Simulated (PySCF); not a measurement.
Gas-phase reaction: Si2H6 + C4H2 = 2 H3SiCCH

Energies from PySCF, thermal terms from the rigid-rotor harmonic-oscillator model, ideal gas at 1 bar. † marks an energy on the PBE0/def2-TZVP geometry and frequencies; other levels use their own. 6-31G* has spherical d functions here. All species are closed-shell singlets. B3LYP is the form with VWN-RPA correlation. The harmonic model lacks anharmonicity and excited electronic states, which grow with temperature; levels with a mode under 35 cm⁻¹ are left out. Internal rotation in Si2H6 is treated as a harmonic vibration of one conformer, which makes the entropy rough.

ΔH° and ΔS° at 298 K: B3LYP/6-31G* -38 kJ, 18 J/K; B3LYP/def2-TZVP† -49 kJ, 16 J/K; HF/6-31G* -74 kJ, 19 J/K; M06-2X/def2-TZVP† -63 kJ, 16 J/K; PBE/def2-TZVP† -26 kJ, 16 J/K; PBE0/def2-SVP† -23 kJ, 16 J/K.

**Question.** With the heat capacities included, give log10 K (1 bar) at 500, 600, 1000, 1800, 2500 K from B3LYP/6-31G*, B3LYP/def2-TZVP†, HF/6-31G*, M06-2X/def2-TZVP†, PBE/def2-TZVP†, PBE0/def2-SVP†.

**Answer.** 
```
T (K)  B3LYP/6-31G*  B3LYP/def2-TZVP†  HF/6-31G*  M06-2X/def2-TZVP†  PBE/def2-TZVP†  PBE0/def2-SVP†
-----  ------------  ----------------  ---------  -----------------  --------------  --------------
500             4.9               5.9        8.7                7.4             3.5             3.2
600             4.2               5.0        7.4                6.3             3.0             2.8
1000            2.8               3.2        4.7                3.9             2.0             1.8
1800            1.8               1.9        2.9                2.3             1.3             1.2
2500            1.4               1.5        2.3                1.8             1.0             0.9
```
